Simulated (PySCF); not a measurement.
Gas-phase reaction: 2 B(CH3)3 + 3 O2 ⇌ 2 B(OCH3)3

Energies from PySCF, thermal terms from the rigid-rotor harmonic-oscillator model, ideal gas at 1 bar. † marks an energy on the PBE0/def2-TZVP geometry and frequencies. CCSD(T) freezes the core. Open shells (unrestricted): O2 (multiplicity 3); the rest are closed-shell singlets. CCSD(T) isn't extrapolated to the basis-set limit.

PBE0/def2-SVP† gives ΔH°(298 K) = -1498 kJ.

**Question.** What do CCSD(T)/def2-SVP†, BLYP/def2-TZVP†, r2SCAN/def2-TZVP† give?

**Answer.** CCSD(T)/def2-SVP†: -1536 kJ; BLYP/def2-TZVP†: -1389 kJ; r2SCAN/def2-TZVP†: -1437 kJ. For scale, ΔH°(298 K) is -1498 kJ at this level, -1532 kJ at ωB97M-V/def2-TZVP†, and runs from -1649 to -1389 kJ over the 16 levels computed.
